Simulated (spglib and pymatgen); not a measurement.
Space group Fm-3m (No. 225); a = b = c = 10.7704 Å, α = β = γ = 90.00°

```json
[
 {"atom": "Ta", "site": "24e", "symmetry": "4m.m", "x": "0.0000", "y": "0.0000", "z": "0.3077"},
 {"atom": "Be", "site": "4a", "symmetry": "m-3m", "x": "0.0000", "y": "0.0000", "z": "0.0000"},
 {"atom": "Be", "site": "24d", "symmetry": "m.mm", "x": "0.0000", "y": "0.2500", "z": "0.2500"},
 {"atom": "Be", "site": "32f", "symmetry": ".3m", "x": "0.3268", "y": "0.3268", "z": "0.3268"},
 {"atom": "Cu", "site": "32f", "symmetry": ".3m", "x": "0.1228", "y": "0.1228", "z": "0.1228"}
]
```

Primitive lattice vectors (Å):
```
0.0000  5.3852  5.3852
5.3852  0.0000  5.3852
5.3852  5.3852  0.0000
```

Q: Give the reciprocal lattice vectors (with 2π) and the volume of the Brillouin zone.

A: rows in 1/Å:
```
-0.5834   0.5834   0.5834
 0.5834  -0.5834   0.5834
 0.5834   0.5834  -0.5834
```

Zone volume 0.7941 Å⁻³.

Q: Reduce the Γ-centred 8×8×8 Monkhorst–Pack mesh by symmetry and time reversal: how many points are left?

A: 29 of 512.

The structure is the DFT-relaxed one (GGA, GGA+U or r2SCAN) of Materials Project entry mp-30439. (spglib and pymatgen; tolerance 0.01 Å.)
